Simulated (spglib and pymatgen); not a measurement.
```
CELL_PARAMETERS angstrom
      4.28195     0.00000     0.00000
      0.00000     4.28195     0.00000
      0.00000     0.00000     4.28195
ATOMIC_POSITIONS crystal
  Yb 0.00000 0.00000 0.00000
  B  0.50000 0.50000 0.50000
  Pd 0.50000 0.00000 0.50000
  Pd 0.00000 0.50000 0.50000
  Pd 0.50000 0.50000 0.00000
```

Task: Compute the reciprocal basis b1, b2, b3 (a_i·b_j = 2π δ_ij).

Result: rows in 1/Å:
```
1.4674  0.0000  0.0000
0.0000  1.4674  0.0000
0.0000  0.0000  1.4674
```

Zone volume 3.159 Å⁻³.

Task: Reduce the Γ-centred 8×8×8 Monkhorst–Pack mesh by symmetry and time reversal: how many points are left?

Result: 35 of 512.

The structure is the DFT-relaxed one (GGA, GGA+U or r2SCAN) of Materials Project entry mp-10135. Analysis: spglib and pymatgen, 0.01 Å.
